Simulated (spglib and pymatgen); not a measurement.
Simulated powder pattern, Fe Kα, λ = 1.93735 Å (kinematic, ideal powder, no thermal factors, no anomalous dispersion; the 14 strongest lines at most, above 1 %, up to 2θ = 90°):

```csv
2θ (°),I/Imax (%)
31.65,51
42.46,7.8
44.09,23
44.74,80
48.14,100
61.61,42
64.62,16
70.93,12
78.83,17
79.29,31
84.05,32
89.66,2.1
```

Question: To which candidate does the pattern belong?
A. Ce(FeP)2, I4/mmm (No. 139), a = b = 3.7828 Å, c = 10.3229 Å, α = β = γ = 90.00°
B. FePO4, Cmcm (No. 63), a = 5.2745 Å, b = 7.9268 Å, c = 6.4501 Å, α = β = γ = 90.00°
C. Ce(CoP)2, I4/mmm (No. 139), a = b = 3.9116 Å, c = 9.3990 Å, α = β = γ = 90.00°
D. Sr(FeP)2, I4/mmm (No. 139), a = b = 3.7900 Å, c = 11.3404 Å, α = β = γ = 90.00°

Answer: A, Ce(FeP)2, I4/mmm (No. 139), a = b = 3.7828 Å, c = 10.3229 Å, α = β = γ = 90.00°

Other candidates: FePO4, DFT-relaxed, Materials Project mp-25303; Sr(FeP)2, DFT-relaxed, Materials Project mp-3299; Ce(CoP)2, DFT-relaxed, Materials Project mp-5820.

The structure is the DFT-relaxed one (GGA, GGA+U or r2SCAN) of Materials Project entry mp-6957. Worked out with spglib and pymatgen to 0.01 Å.
